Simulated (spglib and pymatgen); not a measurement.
# Ti2CS: a form to analyse

An unreduced description of a crystal follows.

```xyz
8
Lattice="1.6027 2.7760 -11.2256 -1.6027 2.7760 -11.2256 -1.6027 2.7760 0.0000" Properties=species:S:1:pos:R:3 pbc="T T T"
C     -1.7461     3.8699    -9.1098
C     -0.1434     1.0940    -3.4970
S     -0.1434     4.7953   -17.5289
S     -1.7461     5.7206   -11.9161
Ti    -0.1434     2.9446    -7.9966
Ti    -1.7461     5.7206   -15.8357
Ti    -0.1434     4.7953   -13.6094
Ti    -0.1434     4.7953   -10.2229
```

Q: Reduce this cell to its standard setting and name the space group.

A: Hexagonal, point group 6/mmm, Pearson symbol hP8; the primitive cell holds 8 atoms. Sites, in one of the equivalent choices of origin:

Space group P6₃/mmc (No. 194); a = 3.205 Å, b = 3.205 Å, c = 11.226 Å, α = 90.00°, β = 90.00°, γ = 120.00°

```
atom  site  symmetry       x       y       z
----  ----  --------  ------  ------  ------
Ti      4f       3m.  0.3333  0.6667  0.0992
C       2a      -3m.  0.0000  0.0000  0.0000
S       2d      -6m2  0.6667  0.3333  0.2500
```

Coordinates from mp-3732 of the Materials Project (computed, not measured). By spglib and pymatgen, symprec 0.01 Å.
